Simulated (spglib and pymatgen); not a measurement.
## Zn$_{3}$(InS$_{3}$)$_{2}$: one structure

This cell was written in a non-standard basis with a shifted origin.

```yaml
crystal:
  lattice:
    - [-1.05481, 1.97492, 6.38453]
    - [-11.69484, 13.38628, -6.07290]
    - [-2.02516, -0.25846, 3.33022]
  atoms:
    - { symbol: In, position: [0.04516, 0.69680, 0.56781] }
    - { symbol: In, position: [0.37849, 0.32320, 0.56781] }
    - { symbol: S, position: [0.37849, 0.11020, 0.56781] }
    - { symbol: S, position: [0.71182, 0.93600, 0.56781] }
    - { symbol: S, position: [0.71182, 0.26830, 0.56781] }
    - { symbol: S, position: [0.37849, 0.76730, 0.56781] }
    - { symbol: S, position: [0.71182, 0.61920, 0.56781] }
    - { symbol: S, position: [0.37849, 0.45660, 0.56781] }
    - { symbol: Zn, position: [0.71182, 0.07290, 0.56781] }
    - { symbol: Zn, position: [0.37849, 0.90150, 0.56781] }
    - { symbol: Zn, position: [0.71182, 0.49960, 0.56781] }
```

Q: Reduce this cell to its standard setting and name the space group.

A: Trigonal, point group 3m, Pearson symbol hP11; the primitive cell holds 11 atoms. Sites, in one of the equivalent choices of origin:

Space group P3m1 (No. 156); a = 3.9062 Å, b = 3.9062 Å, c = 18.7841 Å, α = 90.00°, β = 90.00°, γ = 120.00°

| atom | site | symmetry | x | y | z |
|---|---|---|---|---|---|
| Zn | 1b | 3m. | 0.3333 | 0.6667 | 0.7977 |
| Zn | 1c | 3m. | 0.6667 | 0.3333 | 0.6263 |
| Zn | 1b | 3m. | 0.3333 | 0.6667 | 0.2244 |
| In | 1a | 3m. | 0.0000 | 0.0000 | 0.4216 |
| In | 1c | 3m. | 0.6667 | 0.3333 | 0.0480 |
| S | 1c | 3m. | 0.6667 | 0.3333 | 0.8350 |
| S | 1b | 3m. | 0.3333 | 0.6667 | 0.6608 |
| S | 1c | 3m. | 0.6667 | 0.3333 | 0.1814 |
| S | 1b | 3m. | 0.3333 | 0.6667 | 0.3440 |
| S | 1b | 3m. | 0.3333 | 0.6667 | 0.9931 |
| S | 1c | 3m. | 0.6667 | 0.3333 | 0.4921 |

The structure is the DFT-relaxed one (GGA, GGA+U or r2SCAN) of Materials Project entry mp-637614. By spglib and pymatgen, symprec 0.01 Å.
